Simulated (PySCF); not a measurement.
Constitutional and geometric isomers with formula C3H4O. Isolated molecules, 0 K electronic values unless said otherwise. One relaxed conformer stands for each flexible species; it need not be the lowest. Strings in code marks are SMILES.

Delta-SCF ions had no search for a lower state. 

A: `C=CC=O` (C–C–C–O torsion 180°)
B: `C=C=CO`
C: `OC1C=C1` (H–O–C–C torsion 114°)
D: `C(CO)#C`
E: `C=C1OC1`
F: `C1[C@@H]2O[C@H]12`

**Question.** Rank these by vertical ionisation energy (Delta-SCF) (lowest first), as PBE-D3(BJ)/def2-TZVP (PySCF) gives it.

**Answer.** B (8.83 eV), F (9.01 eV), E (9.31 eV), C (9.52 eV), A (9.78 eV), D (9.83 eV)
